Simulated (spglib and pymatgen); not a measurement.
## Er2CoTe2(SO7)2 in P-1

Space group P-1 (No. 2); a = 5.2730 Å, b = 7.8734 Å, c = 8.1542 Å, α = 64.15°, β = 73.15°, γ = 85.55°

```csv
atom,site,symmetry,x,y,z
Er,2i,1,0.0828,0.2527,0.0166
Co,1b,-1,0.0000,0.0000,0.5000
Te,2i,1,0.5162,0.2744,0.3359
S,2i,1,0.2361,0.7555,0.2473
O,2i,1,0.0998,0.5950,0.2512
O,2i,1,0.1339,0.7720,0.4286
O,2i,1,0.5263,0.7306,0.2114
O,2i,1,0.1764,0.9269,0.0859
O,2i,1,0.7558,0.4398,0.1018
O,2i,1,0.2752,0.1930,0.2467
O,2i,1,0.7532,0.0782,0.3295
```

Task: Expand the sites to the full conventional cell.

Result: 21 atoms, in fractional coordinates:

```csv
atom,x,y,z
Er,0.0828,0.2527,0.0166
Er,0.9172,0.7473,0.9834
Co,0.0000,0.0000,0.5000
Te,0.4838,0.7256,0.6641
Te,0.5162,0.2744,0.3359
S,0.2361,0.7555,0.2473
S,0.7639,0.2445,0.7527
O,0.0998,0.5950,0.2512
O,0.9002,0.4050,0.7488
O,0.1339,0.7720,0.4286
O,0.8661,0.2280,0.5714
O,0.4737,0.2694,0.7886
O,0.5263,0.7306,0.2114
O,0.1764,0.9269,0.0859
O,0.8236,0.0731,0.9141
O,0.2442,0.5602,0.8982
O,0.7558,0.4398,0.1018
O,0.2752,0.1930,0.2467
O,0.7248,0.8070,0.7533
O,0.2468,0.9218,0.6705
O,0.7532,0.0782,0.3295
```

Coordinates from mp-1190196 of the Materials Project (computed, not measured). Worked out with spglib and pymatgen to 0.01 Å.
